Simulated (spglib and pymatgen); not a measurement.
Yb4As6Rh7: cubic, a = 8.3523 Å, b = 8.3523 Å, c = 8.3523 Å, α = 90.00°, β = 90.00°, γ = 90.00°.

Task: Compute d for (-2 3 3) and (-1 3 1) and their interplanar angle.

Result: d(-2 3 3) = 1.781 Å, d(-1 3 1) = 2.518 Å, angle between normals 25.8°; both lie in the zone [-6 -1 -3].

Task: Give the spacings of the planes (1 -1 1) and (1 -2 1) and the angle between them.

Result: d(1 -1 1) = 4.822 Å, d(1 -2 1) = 3.410 Å, angle between normals 19.5°; both lie in the zone [1 0 -1].

Task: Compute d for (121) and (-1 -2 3) and their interplanar angle.

Result: d(121) = 3.410 Å, d(-1 -2 3) = 2.232 Å, angle between normals 102.6°; both lie in the zone [2 -1 0].

The structure is the DFT-relaxed one (GGA, GGA+U or r2SCAN) of Materials Project entry mp-22062. (spglib and pymatgen; tolerance 0.01 Å.)
